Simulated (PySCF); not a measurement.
Gas-phase reaction: 3 SiH3F + 2 Cl2 ⇌ SiHF3 + 2 H2 + 2 SiH2Cl2

Energies from PySCF (xtb for GFN2), thermal terms from the rigid-rotor harmonic-oscillator model, ideal gas at 1 bar. 'Table' is the NASA 1993 thermochemical table (part measured, part estimated). After a fit of one offset per element over all species, the range-separated, M06-2X, PBE0/def2-QZVP and CCSD(T)/def2-TZVPP enthalpies, where run, lie to one side of the table for SiH3F (+16 kJ/mol): a fault of the table's entry, another state or a shared error of the levels is possible; this was not checked at source. † marks an energy on the PBE0/def2-TZVP geometry and frequencies; other levels use their own. 6-31G* has spherical d functions here. All species are closed-shell singlets. B3LYP is the form with VWN-RPA correlation. The table's entry may be an old estimate for SiH3F, SiHF3, SiH2Cl2 (not checked at source).

```csv
level,"ΔH°(298 K), kJ"
table,-712.1
B3LYP/6-31G*,?
GFN2-xTB,?
M06-2X/def2-TZVP†,-762.5
PBE/def2-SVP,?
PBE0/def2-QZVP†,-731.7
PBE0/def2-TZVP,-735.6
r2SCAN/def2-TZVP†,?
```

Q: Complete the blanks.

A: 
- B3LYP/6-31G*, ΔH°(298 K), kJ: -722.9
- GFN2-xTB, ΔH°(298 K), kJ: -397.6
- PBE/def2-SVP, ΔH°(298 K), kJ: -712.6
- r2SCAN/def2-TZVP†, ΔH°(298 K), kJ: -769.3
